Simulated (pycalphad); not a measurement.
## Effect of Cu content in Al-Cu

All values are pycalphad results on the COST 507 light-alloy database (1999) (1 atm), not direct measurements. These are 1990s assessments: newer ones move some temperatures and phases. Amounts are mole fractions of atoms. Diffusion is slow at the low end, where real alloys seldom reach equilibrium.

```json
[
 {"alloy": "Al-0.5868Cu (wt.%)", "liquidus (°C)": "659", "first solid": "FCC_A1", "solidus (°C)": "645", "phases at 147 °C": "FCC_A1 0.99, ALCU_THETA 0.01"},
 {"alloy": "Al-1.17Cu (wt.%)", "liquidus (°C)": "657", "first solid": "FCC_A1", "solidus (°C)": "630", "phases at 147 °C": "FCC_A1 0.99, ALCU_THETA 0.01"},
 {"alloy": "Al-1.772Cu (wt.%)", "liquidus (°C)": "656", "first solid": "FCC_A1", "solidus (°C)": "616", "phases at 147 °C": "FCC_A1 0.98, ALCU_THETA 0.02"},
 {"alloy": "Al-2.347Cu (wt.%)", "liquidus (°C)": "654", "first solid": "FCC_A1", "solidus (°C)": "603", "phases at 147 °C": "FCC_A1 0.97, ALCU_THETA 0.03"},
 {"alloy": "Al-4.631Cu (wt.%)", "liquidus (°C)": "648", "first solid": "FCC_A1", "solidus (°C)": "562", "phases at 147 °C": "FCC_A1 0.94, ALCU_THETA 0.06"},
 {"alloy": "Al-6.855Cu (wt.%)", "liquidus (°C)": "642", "first solid": "FCC_A1", "solidus (°C)": "548", "phases at 147 °C": "FCC_A1 0.91, ALCU_THETA 0.09"}
]
```

Database names, with the compositions (at.%) that they take in these runs: ALCU_THETA: Al 67 Cu 32. FCC_A1 is fcc.
